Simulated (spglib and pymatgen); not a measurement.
Space group P2₁/c (No. 14); a = 6.784 Å, b = 7.219 Å, c = 12.053 Å, α = 90.00°, β = 123.42°, γ = 90.00°

| atom | site | symmetry | x | y | z |
|---|---|---|---|---|---|
| Na | 2d | -1 | 0.5000 | 0.0000 | 0.5000 |
| Na | 4e | 1 | 0.2839 | 0.4224 | 0.2581 |
| Er | 2a | -1 | 0.0000 | 0.0000 | 0.0000 |
| Cl | 4e | 1 | 0.1006 | 0.0640 | 0.2399 |
| Cl | 4e | 1 | 0.3799 | 0.1792 | 0.0649 |
| Cl | 4e | 1 | 0.2465 | 0.6948 | 0.0781 |

**Question.** Expand the sites to the full conventional cell.

**Answer.** 20 atoms, in fractional coordinates:

| atom | x | y | z |
|---|---|---|---|
| Na | 0.5000 | 0.0000 | 0.5000 |
| Na | 0.5000 | 0.5000 | 0.0000 |
| Na | 0.2839 | 0.0776 | 0.7581 |
| Na | 0.2839 | 0.4224 | 0.2581 |
| Na | 0.7161 | 0.5776 | 0.7419 |
| Na | 0.7161 | 0.9224 | 0.2419 |
| Er | 0.0000 | 0.0000 | 0.0000 |
| Er | 0.0000 | 0.5000 | 0.5000 |
| Cl | 0.1006 | 0.0640 | 0.2399 |
| Cl | 0.1006 | 0.4360 | 0.7399 |
| Cl | 0.8994 | 0.5640 | 0.2601 |
| Cl | 0.8994 | 0.9360 | 0.7601 |
| Cl | 0.3799 | 0.1792 | 0.0649 |
| Cl | 0.3799 | 0.3208 | 0.5649 |
| Cl | 0.6201 | 0.6792 | 0.4351 |
| Cl | 0.6201 | 0.8208 | 0.9351 |
| Cl | 0.2465 | 0.6948 | 0.0781 |
| Cl | 0.2465 | 0.8052 | 0.5781 |
| Cl | 0.7535 | 0.1948 | 0.4219 |
| Cl | 0.7535 | 0.3052 | 0.9219 |

The structure is the DFT-relaxed one (GGA, GGA+U or r2SCAN) of Materials Project entry mp-28542. Worked out with spglib and pymatgen to 0.01 Å.
